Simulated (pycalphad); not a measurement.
Computed with pycalphad from the COST 507 light-alloy database (1999), at 1 atm. The data set is of 1999 and partly superseded. Diffusion is slow at the low end, where real alloys seldom reach equilibrium.

Al-20.8Ti (at.%): equilibrium cooling sequence

```csv
T (°C),phases above,phases below
1357.4,liquid,AL3M_D022 + liquid
664.9,AL3M_D022 + liquid,AL3M_D022 + fcc
```

Changes were sought between steps of 40 K, so a narrower field can be missed.

Database names, with the compositions (at.%) that they take in these runs: AL3M_D022: Al 74 Ti 25.
